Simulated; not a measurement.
PtS2/PtS2 (1T bilayer), computed twice by G0W0.

The cell holds 6 atoms: 2 Pt and 4 S. Its edges and angles: a = 3.548 Å, b = 3.548 Å, c = 38.400 Å, α = 90.0°, β = 90.0°, γ = 120.0°. Regions: layer 1 (PtS2), 3 atoms (1 Pt and 2 S); layer 2 (PtS2), 3 atoms (1 Pt and 2 S). Vacuum lies along c.

```xyz
6
Lattice="3.5482 0.0000 0.0000 -1.7741 3.0728 0.0000 0.0000 0.0000 38.4000" Properties=species:S:1:pos:R:3
Pt    0.0000    0.0000   16.6360
S     0.0000    2.0486   17.8671
S     1.7741    1.0243   15.3956
Pt    1.7741    1.0243   21.7624
S     0.0000    2.0486   23.0044
S     0.0000    0.0000   20.5373
```

The structure was relaxed with PBE-D3(BJ). The runs that relaxed it are not among those shown. Spin-orbit coupling is left out unless a run names it.

The first (start PBE, 6×6×1 mesh, 617 empty bands, screening to 75 eV, PAW set soft_1 files; 4 threads of Arm Neoverse V2, shared host) gave, on its mesh: starting gap 1.32 eV, G0W0 gap 2.05 eV, mean of 1 + 4πα/V (set by the cell height) 3.78, 10 min.

Question: The second changes empty bands from 617 to 249 and screening cutoff (eV) from 75.0 to 41. What does it give?

It gave: starting gap 1.32 eV, G0W0 gap 1.99 eV, mean of 1 + 4πα/V (set by the cell height) 3.86, 1.7 min. The G0W0 gap moves by −0.06 eV, +0.00 eV from the start and −0.06 eV from the correction.

Limits: not at the basis limit; coarse mesh for a sheet; no spin polarisation; d states lean on the start; no spin-orbit coupling.

[Paths, hosts, dates, memory and timing lines, banners, echoed tables and standing remarks are left out of the program output.]

[Logs are printed without paths, hosts, clocks, repeated set-up lines and the standing remarks that a program may print on its own settings, such as how far it seeks lower states.]

[Runs of the session that timed out or met a known fault of the program may be left out.]

[Cells called generated may have been cut or substituted from an entry of the Crystallography Open Database or the Materials Project.]

[Hosts, paths, dates, database ids (printed as entryN), source tags and the programs' standing remarks are cut or masked in the printed files.]
